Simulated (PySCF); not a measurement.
Gas-phase reaction: 3 C₄H₈ (cis-2-butene) ⇌ 4 C₃H₆ (propylene)

Energies from PySCF, thermal terms from the rigid-rotor harmonic-oscillator model, ideal gas at 1 bar. 'Table' is the NASA 1993 thermochemical table (part measured, part estimated). S°(298 K) at PBE0/def2-TZVP differs from the NASA 1993 table for C₄H₈ (cis-2-butene) (-6 J/mol/K); whether the harmonic model or the table's entry is off was not settled. † marks an energy on the PBE0/def2-TZVP geometry and frequencies. All species are closed-shell singlets. The harmonic model lacks anharmonicity and excited electronic states, which grow with temperature; levels with a mode under 35 cm⁻¹ are left out. Internal rotation in C₄H₈ (cis-2-butene), C₃H₆ (propylene) is treated as a harmonic vibration of one conformer, which makes the entropy rough. The table's entry may be an old estimate for C₄H₈ (cis-2-butene) (not checked at source).

ΔH° and ΔS° at 298 K: table 101 kJ, 163 J/K; BLYP/def2-TZVP† 64 kJ, 171 J/K; HF/def2-TZVP† 64 kJ, 171 J/K; PBE/def2-TZVP† 103 kJ, 171 J/K; PBE0/def2-SVP† 132 kJ, 171 J/K.

Task: With the heat capacities included, give log10 K at 500, 600, 800, 1600, 2500 K for each.

Result: 
| T (K) | table | BLYP/def2-TZVP† | HF/def2-TZVP† | PBE/def2-TZVP† | PBE0/def2-SVP† |
|---|---|---|---|---|---|
| 500 | -2.0 | 2.2 | 2.2 | -1.9 | -4.8 |
| 600 | -0.1 | 3.3 | 3.3 | -0.1 | -2.6 |
| 800 | 2.1 | 4.7 | 4.7 | 2.1 | 0.2 |
| 1600 | 5.6 | 6.5 | 6.5 | 5.2 | 4.3 |
| 2500 | 6.7 | 7.0 | 7.0 | 6.2 | 5.6 |
Ten kJ in ΔG° is worth 1.04 decades in K at 500 K and 0.21 at 2500 K. Holding ΔH° and ΔS° at their 298 K values would give 6.4 (table), 7.6 (BLYP/def2-TZVP†), 7.6 (HF/def2-TZVP†) at 2500 K.
